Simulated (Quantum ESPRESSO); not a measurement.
**Input and output of a self-consistent single point for TaC (Fm-3m, 2 atoms in the cell) (Quantum ESPRESSO)**

Level of theory: PBEsol, GBRV 1.5 ultrasoft (PBESOL) pseudopotentials (plane waves; Quantum ESPRESSO).

Input:

```fortran
&control
    calculation = 'scf',
    prefix = 'pwscf',
    outdir = './tmp',
    pseudo_dir = './',
    tprnfor = .true.,
    tstress = .true.,
/
&system
    ibrav = 0,
    celldm(1) = 5.9298240707,
    nat = 2,
    ntyp = 2,
    ecutwfc = 40,
    ecutrho = 320,
    occupations = 'smearing',
    smearing = 'gaussian',
    degauss = 0.0073499,
/
&electrons
    conv_thr = 1.0d-10,
    mixing_beta = 0.7,
/
ATOMIC_SPECIES
Ta   180.9479  ta_pbesol_v1.uspp.F.UPF
C     12.0110  c_pbesol_v1.2.uspp.F.UPF
CELL_PARAMETERS alat
   0.0000000000     0.7071067812     0.7071067812
   0.7071067812     0.0000000000     0.7071067812
   0.7071067812     0.7071067812     0.0000000000
ATOMIC_POSITIONS alat
Ta    0.0000000000    0.0000000000    0.0000000000
C     0.7071067812    0.7071067812    0.7071067812
K_POINTS automatic
13 13 13  0 0 0
```

Output (repeated stretches shortened):

```
     Message from routine setup:
     using ibrav=0 with symmetry is DISCOURAGED, use correct ibrav instead
     G-vector sticks info
     --------------------
     sticks:   dense  smooth     PW     G-vecs:    dense   smooth      PW
     Sum         769     379    121                14211     5029     941

     bravais-lattice index     =            0
     lattice parameter (alat)  =       5.9298  a.u.
     unit-cell volume          =     147.4383 (a.u.)^3
     number of atoms/cell      =            2
     number of atomic types    =            2
     number of electrons       =        17.00
     number of Kohn-Sham states=           13
     kinetic-energy cutoff     =      40.0000  Ry
     charge density cutoff     =     320.0000  Ry
     scf convergence threshold =      1.0E-10
     mixing beta               =       0.7000
     number of iterations used =            8  plain     mixing
     Exchange-correlation= SLA  PW   PSX  PSC
                           (   1   4  10   8   0   0   0)

     crystal axes: (cart. coord. in units of alat)
               a(1) = (   0.000000   0.707107   0.707107 )
               a(2) = (   0.707107   0.000000   0.707107 )
               a(3) = (   0.707107   0.707107   0.000000 )

     reciprocal axes: (cart. coord. in units 2 pi/alat)
               b(1) = ( -0.707107  0.707107  0.707107 )
               b(2) = (  0.707107 -0.707107  0.707107 )
               b(3) = (  0.707107  0.707107 -0.707107 )

     ./ta_pbesol_v1.uspp.F.UPF
     Pseudo is Ultrasoft + core correction, Zval = 13.0
     Using radial grid of  921 points,  7 beta functions with:
     Q(r) pseudized with  6 coefficients,  rinner =    1.300   1.300   1.300
                                                       1.300   1.300   1.300
                                                       1.300

     ./c_pbesol_v1.2.uspp.F.UPF
     Pseudo is Ultrasoft + core correction, Zval =  4.0
     Using radial grid of  721 points,  4 beta functions with:
     Q(r) pseudized with  8 coefficients,  rinner =    1.100   1.100   1.100

     atomic species   valence    mass     pseudopotential
     Ta               13.00   180.94790     Ta( 1.00)
     C                 4.00    12.01100     C ( 1.00)

     48 Sym. Ops., with inversion, found

   Cartesian axes

     site n.     atom                  positions (alat units)
         1        Ta     tau(   1) = (   0.0000000   0.0000000   0.0000000  )
         2        C      tau(   2) = (   0.7071068   0.7071068   0.7071068  )

     number of k points=    84  Gaussian smearing, width (Ry)=  0.0073
                       cart. coord. in units 2pi/alat
        k(    1) = (   0.0000000   0.0000000   0.0000000), wk =   0.0009103
        k(    2) = (   0.0543928   0.0543928  -0.0543928), wk =   0.0072827
        k(    3) = (   0.1087857   0.1087857  -0.1087857), wk =   0.0072827
   [... 81 lines left out ...]

     Dense  grid:    14211 G-vectors     FFT dimensions: (  36,  36,  36)

     Smooth grid:     5029 G-vectors     FFT dimensions: (  24,  24,  24)

     Initial potential from superposition of free atoms

     starting charge      16.9989, renormalised to      17.0000

     negative rho (up, down):  9.273E-02 0.000E+00

     Self-consistent Calculation

     iteration #  1     ecut=    40.00 Ry     beta= 0.70
     Davidson diagonalization with overlap
     ethr =  1.00E-02,  avg # of iterations =  2.3

     negative rho (up, down):  9.554E-02 0.000E+00

     total energy              =    -153.06149033 Ry
     estimated scf accuracy    <       0.53442724 Ry

     iteration #  2     ecut=    40.00 Ry     beta= 0.70
     Davidson diagonalization with overlap
     ethr =  3.14E-03,  avg # of iterations =  2.3

     negative rho (up, down):  9.674E-02 0.000E+00

     total energy              =    -153.17595948 Ry
     estimated scf accuracy    <       0.80688218 Ry

     iteration #  3     ecut=    40.00 Ry     beta= 0.70
     Davidson diagonalization with overlap
     ethr =  3.14E-03,  avg # of iterations =  2.0

     negative rho (up, down):  9.714E-02 0.000E+00

     total energy              =    -153.32539194 Ry
     estimated scf accuracy    <       0.00224287 Ry

   [... 7 blocks of this kind left out ...]

     iteration # 11     ecut=    40.00 Ry     beta= 0.70
     Davidson diagonalization with overlap
     ethr =  5.65E-12,  avg # of iterations =  1.2

     negative rho (up, down):  9.791E-02 0.000E+00

     total energy              =    -153.32568216 Ry
     estimated scf accuracy    <          4.9E-10 Ry

     iteration # 12     ecut=    40.00 Ry     beta= 0.70
     Davidson diagonalization with overlap
     ethr =  2.86E-12,  avg # of iterations =  2.0

     negative rho (up, down):  9.791E-02 0.000E+00

     End of self-consistent calculation

          k = 0.0000 0.0000 0.0000 (   609 PWs)   bands (ev):

   -48.5945 -14.8359 -14.8359 -14.8359   5.2705  18.7506  18.7506  18.7506
    19.6528  19.6528  19.6528  20.7837  20.7837

          k = 0.0544 0.0544-0.0544 (   621 PWs)   bands (ev):

   -48.5917 -14.8825 -14.8409 -14.8409   5.4407  17.9335  18.3328  18.3328
    19.2552  19.2552  20.1182  21.9356  21.9356

   [... 82 blocks of this kind left out ...]

     the Fermi energy is    20.1182 ev

!    total energy              =    -153.32568216 Ry
     estimated scf accuracy    <          5.4E-13 Ry
     smearing contrib. (-TS)   =      -0.00016947 Ry
     internal energy E=F+TS    =    -153.32551269 Ry

     The total energy is F=E-TS. E is the sum of the following terms:
     one-electron contribution =      -6.71694090 Ry
     hartree contribution      =      13.78757470 Ry
     xc contribution           =     -45.73750235 Ry
     ewald contribution        =    -114.65864415 Ry

     convergence has been achieved in  12 iterations

     negative rho (up, down):  9.791E-02 0.000E+00

     Forces acting on atoms (cartesian axes, Ry/au):

     atom    1 type  1   force =     0.00000000    0.00000000    0.00000000
     atom    2 type  2   force =     0.00000000    0.00000000   -0.00000000

     Total force =     0.000000     Total SCF correction =     0.000000

     negative rho (up, down):  9.791E-02 0.000E+00
          total   stress  (Ry/bohr**3)                   (kbar)     P=      -11.55
  -0.00007849   0.00000000   0.00000000          -11.55        0.00        0.00
   0.00000000  -0.00007849   0.00000000            0.00      -11.55        0.00
   0.00000000   0.00000000  -0.00007849            0.00        0.00      -11.55

   JOB DONE.
```

The run converged in 12 iterations.

The starting cell has typed, rounded lattice constants, without a prior relaxation at this level. Its lattice was rescaled by up to half a per cent. Spin polarisation is off.
